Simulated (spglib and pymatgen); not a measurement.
BaLa2Ti3O10 structure problem

The cell below is in an arbitrary setting: basis, origin, orientation and order of atoms are not standard.

```yaml
crystal:
  lattice:
    - [-9.61315, 9.30956, -6.02758]
    - [9.38703, -4.18461, 13.02956]
    - [-6.89688, 15.01439, -1.54859]
  atoms:
    - { symbol: Ba, position: [0.12154, 0.54842, 0.27003] }
    - { symbol: Ba, position: [0.62154, 0.08022, 0.23823] }
    - { symbol: La, position: [0.12294, 0.38792, 0.42913] }
    - { symbol: La, position: [0.62284, 0.38892, 0.92823] }
    - { symbol: La, position: [0.12284, 0.23972, 0.57743] }
    - { symbol: La, position: [0.62294, 0.24072, 0.07633] }
    - { symbol: O, position: [0.62244, 0.94742, 0.37013] }
    - { symbol: O, position: [0.87514, 0.44462, 0.62023] }
    - { symbol: O, position: [0.62274, 0.68602, 0.63123] }
    - { symbol: O, position: [0.36234, 0.74782, 0.82983] }
    - { symbol: O, position: [0.86234, 0.88082, 0.19683] }
    - { symbol: O, position: [0.38434, 0.88082, 0.67483] }
    - { symbol: O, position: [0.36394, 0.31432, 0.26173] }
    - { symbol: O, position: [0.37514, 0.18402, 0.38083] }
    - { symbol: O, position: [0.12274, 0.94262, 0.87463] }
    - { symbol: O, position: [0.39234, 0.60852, 0.93913] }
    - { symbol: O, position: [0.86394, 0.31432, 0.76173] }
    - { symbol: O, position: [0.11984, 0.81772, 0.00243] }
    - { symbol: O, position: [0.88434, 0.74782, 0.30783] }
    - { symbol: O, position: [0.61984, 0.81092, 0.50923] }
    - { symbol: O, position: [0.12244, 0.68122, 0.13633] }
    - { symbol: O, position: [0.36934, 0.44482, 0.12583] }
    - { symbol: O, position: [0.84974, 0.60832, 0.48193] }
    - { symbol: O, position: [0.89234, 0.02012, 0.02753] }
    - { symbol: O, position: [0.86934, 0.18382, 0.88683] }
    - { symbol: O, position: [0.34974, 0.02032, 0.56993] }
    - { symbol: Ti, position: [0.37104, 0.66982, 0.89913] }
    - { symbol: Ti, position: [0.37174, 0.81432, 0.75393] }
    - { symbol: Ti, position: [0.87174, 0.81432, 0.25393] }
    - { symbol: Ti, position: [0.37214, 0.95902, 0.60883] }
    - { symbol: Ti, position: [0.87104, 0.95882, 0.11013] }
    - { symbol: Ti, position: [0.87214, 0.66962, 0.39823] }
```

Problem. What is the symmetry of this crystal? Give space group, standard cell and sites.

Solution. Orthorhombic, point group mm2, Pearson symbol oS64; the primitive cell holds 32 atoms. Sites, in one of the equivalent choices of origin:

Space group Cmc2₁ (No. 36); a = 3.919 Å, b = 29.091 Å, c = 7.745 Å, α = β = γ = 90.00°

```tsv
atom	site	symmetry	x	y	z
Ba	4a	m..	0.0000	0.7341	0.2589
La	4a	m..	0.0000	0.4254	0.2576
La	4a	m..	0.0000	0.5736	0.2575
Ti	4a	m..	0.0000	0.0000	0.0087
Ti	4a	m..	0.0000	0.1445	0.5094
Ti	4a	m..	0.0000	0.1447	0.0083
O	4a	m..	0.0000	0.5000	0.0165
O	4a	m..	0.0000	0.0034	0.2606
O	4a	m..	0.0000	0.1283	0.2577
O	4a	m..	0.0000	0.1331	0.7580
O	4a	m..	0.0000	0.0665	0.5181
O	4a	m..	0.0000	0.0665	0.9961
O	4a	m..	0.0000	0.2058	0.4881
O	4a	m..	0.0000	0.2060	0.0307
O	4a	m..	0.0000	0.3697	0.0053
O	4a	m..	0.0000	0.6305	0.0111
```

Coordinates from mp-1204676 of the Materials Project (computed, not measured). By spglib and pymatgen, symprec 0.01 Å.
